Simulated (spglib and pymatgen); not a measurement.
## Li3CeSb2 in P-3m1

Space group P-3m1 (No. 164); a = b = 4.615 Å, c = 7.414 Å, α = β = 90.00°, γ = 120.00°

```tsv
atom	site	symmetry	x	y	z
Li	2d	3m.	0.6667	0.3333	0.3545
Li	1b	-3m.	0.0000	0.0000	0.5000
Ce	1a	-3m.	0.0000	0.0000	0.0000
Sb	2d	3m.	0.3333	0.6667	0.2568
```

In a 2×2×2 supercell of the conventional cell, repeated periodically, the Li atom at (0.0000, 0.0000, 0.5000) of the first cell is replaced by Sc; no atom relaxes.

Task: Give the symmetry of the changed crystal and its independent sites.

Result: Trigonal, point group -3m (order 12, from 12), Pearson symbol hP48. (No energy is implied.) Sites in one of the equivalent settings:

Space group P-3m1 (No. 164); a = b = 9.2292 Å, c = 14.8282 Å, α = β = 90.00°, γ = 120.00°

| atom | site | symmetry | x | y | z |
|---|---|---|---|---|---|
| Li | 6i | .m. | 0.1667 | 0.3333 | 0.0728 |
| Li | 6i | .m. | 0.3333 | 0.1667 | 0.4272 |
| Li | 2d | 3m. | 0.6667 | 0.3333 | 0.0728 |
| Li | 2d | 3m. | 0.3333 | 0.6667 | 0.4272 |
| Sc | 1a | -3m. | 0.0000 | 0.0000 | 0.0000 |
| Li | 1b | -3m. | 0.0000 | 0.0000 | 0.5000 |
| Li | 3e | .2/m. | 0.0000 | 0.5000 | 0.0000 |
| Li | 3f | .2/m. | 0.5000 | 0.5000 | 0.5000 |
| Ce | 2c | 3m. | 0.0000 | 0.0000 | 0.2500 |
| Ce | 6i | .m. | 0.5000 | 0.5000 | 0.2500 |
| Sb | 6i | .m. | 0.3333 | 0.1667 | 0.1216 |
| Sb | 6i | .m. | 0.1667 | 0.3333 | 0.3784 |
| Sb | 2d | 3m. | 0.3333 | 0.6667 | 0.1216 |
| Sb | 2d | 3m. | 0.6667 | 0.3333 | 0.3784 |

Structure: Materials Project mp-1018761, relaxed with DFT. Analysis: spglib and pymatgen, 0.01 Å.
